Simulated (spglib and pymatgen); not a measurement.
## Dy2MgNi2: a form to analyse

Space group P4/mbm (No. 127); a = 7.3291 Å, b = 7.3291 Å, c = 3.6879 Å, α = 90.00°, β = 90.00°, γ = 90.00°

| atom | site | symmetry | x | y | z |
|---|---|---|---|---|---|
| Dy | 4h | m.2m | 0.1730 | 0.3270 | 0.5000 |
| Mg | 2a | 4/m.. | 0.0000 | 0.0000 | 0.0000 |
| Ni | 4g | m.2m | 0.3818 | 0.1182 | 0.0000 |

Task: Which lines does a powder of this crystal give with Cu Kα radiation (λ = 1.54184 Å)?

Result: Simulated powder pattern, Cu Kα, λ = 1.54184 Å (kinematic, ideal powder, no thermal factors, no anomalous dispersion; the 30 strongest lines at most, above 1 %, up to 2θ = 90°):

```json
[
 {"2θ (°)": "17.11", "d (Å)": "5.182", "I/Imax (%)": "21", "hkl": "(110)"},
 {"2θ (°)": "24.13", "d (Å)": "3.688", "I/Imax (%)": "9.2", "hkl": "(001)"},
 {"2θ (°)": "24.29", "d (Å)": "3.665", "I/Imax (%)": "14", "hkl": "(200)"},
 {"2θ (°)": "27.21", "d (Å)": "3.278", "I/Imax (%)": "22", "hkl": "(210)"},
 {"2θ (°)": "34.50", "d (Å)": "2.599", "I/Imax (%)": "27", "hkl": "(201)"},
 {"2θ (°)": "34.62", "d (Å)": "2.591", "I/Imax (%)": "4.8", "hkl": "(220)"},
 {"2θ (°)": "36.68", "d (Å)": "2.450", "I/Imax (%)": "100", "hkl": "(211)"},
 {"2θ (°)": "38.86", "d (Å)": "2.318", "I/Imax (%)": "22", "hkl": "(310)"},
 {"2θ (°)": "44.57", "d (Å)": "2.033", "I/Imax (%)": "4.9", "hkl": "(320)"},
 {"2θ (°)": "49.43", "d (Å)": "1.844", "I/Imax (%)": "12", "hkl": "(002)"},
 {"2θ (°)": "49.76", "d (Å)": "1.832", "I/Imax (%)": "4.7", "hkl": "(400)"},
 {"2θ (°)": "51.40", "d (Å)": "1.778", "I/Imax (%)": "15", "hkl": "(410)"},
 {"2θ (°)": "53.01", "d (Å)": "1.727", "I/Imax (%)": "9.7", "hkl": "(330)"},
 {"2θ (°)": "55.81", "d (Å)": "1.647", "I/Imax (%)": "3.1", "hkl": "(202)"},
 {"2θ (°)": "57.33", "d (Å)": "1.607", "I/Imax (%)": "6.1", "hkl": "(212)"},
 {"2θ (°)": "57.56", "d (Å)": "1.601", "I/Imax (%)": "17", "hkl": "(411)"},
 {"2θ (°)": "59.05", "d (Å)": "1.564", "I/Imax (%)": "11", "hkl": "(331)"},
 {"2θ (°)": "64.59", "d (Å)": "1.443", "I/Imax (%)": "9.6", "hkl": "(312)"},
 {"2θ (°)": "70.29", "d (Å)": "1.339", "I/Imax (%)": "5.6", "hkl": "(511)"},
 {"2θ (°)": "72.76", "d (Å)": "1.300", "I/Imax (%)": "2.9", "hkl": "(402)"},
 {"2θ (°)": "74.08", "d (Å)": "1.280", "I/Imax (%)": "9.8", "hkl": "(412)"},
 {"2θ (°)": "74.28", "d (Å)": "1.277", "I/Imax (%)": "8.6", "hkl": "(521)"},
 {"2θ (°)": "75.40", "d (Å)": "1.261", "I/Imax (%)": "6.8", "hkl": "(332)"},
 {"2θ (°)": "78.27", "d (Å)": "1.222", "I/Imax (%)": "2.5", "hkl": "(600)"},
 {"2θ (°)": "80.78", "d (Å)": "1.190", "I/Imax (%)": "6.1", "hkl": "(531)"},
 {"2θ (°)": "83.34", "d (Å)": "1.160", "I/Imax (%)": "4.7", "hkl": "(601)"},
 {"2θ (°)": "84.10", "d (Å)": "1.151", "I/Imax (%)": "8.9", "hkl": "(213)"},
 {"2θ (°)": "84.68", "d (Å)": "1.145", "I/Imax (%)": "2.5", "hkl": "(540)"},
 {"2θ (°)": "88.43", "d (Å)": "1.106", "I/Imax (%)": "3.2", "hkl": "(621)"},
 {"2θ (°)": "89.69", "d (Å)": "1.093", "I/Imax (%)": "3.7", "hkl": "(541)"}
]
```

Coordinates from mp-1206447 of the Materials Project (computed, not measured). Worked out with spglib and pymatgen to 0.01 Å.
